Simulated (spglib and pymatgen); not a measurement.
## Ba$_{3}$MgTa$_{2}$O$_{9}$ structure problem

A powder of Ba3MgTa2O9 is trigonal.

Simulated powder pattern, Mo Kα, λ = 0.71073 Å (kinematic, ideal powder, no thermal factors, no anomalous dispersion; the 18 strongest lines at most, above 1 %, up to 2θ = 45°):

| 2θ (°) | I/Imax (%) |
|---|---|
| 8.05 | 16 |
| 9.86 | 15 |
| 13.94 | 100 |
| 13.97 | 98 |
| 19.79 | 64 |
| 24.26 | 24 |
| 24.31 | 47 |
| 24.32 | 23 |
| 28.10 | 23 |
| 28.16 | 22 |
| 31.51 | 23 |
| 31.55 | 22 |
| 34.65 | 11 |
| 37.44 | 12 |
| 37.50 | 13 |
| 37.53 | 13 |
| 37.54 | 12 |
| 42.76 | 8.4 |

Assign Miller indices and find the cell.

Centring P, a = b = 5.843 Å, c = 7.179 Å, α = β = 90.00°, γ = 120.00°. Lines: 8.05° (1 0 -1 0), 9.86° (0 1 -1 1)+(1 0 -1 1), 13.94° (0 1 -1 2)+(1 0 -1 2), 13.97° (1 1 -2 0), 19.79° (2 0 -2 2)+(0 2 -2 2), 24.26° (1 0 -1 4)+(0 1 -1 4), 24.31° (1 2 -3 2)+(2 1 -3 2), 24.32° (3 0 -3 0), 28.10° (0 2 -2 4)+(2 0 -2 4), 28.16° (2 2 -4 0), 31.51° (2 1 -3 4)+(1 2 -3 4), 31.55° (3 1 -4 2)+(1 3 -4 2), 34.65° (0 4 -4 2)+(4 0 -4 2), 37.44° (1 1 -2 6), 37.50° (1 3 -4 4)+(3 1 -4 4), 37.53° (2 3 -5 2)+(3 2 -5 2), 37.54° (4 1 -5 0), 42.76° (3 2 -5 4)+(2 3 -5 4). The structure behind the pattern has space group P-3m1 (No. 164); the lines alone need not fix it.

Coordinates from mp-6325 of the Materials Project (computed, not measured). Worked out with spglib and pymatgen to 0.01 Å.
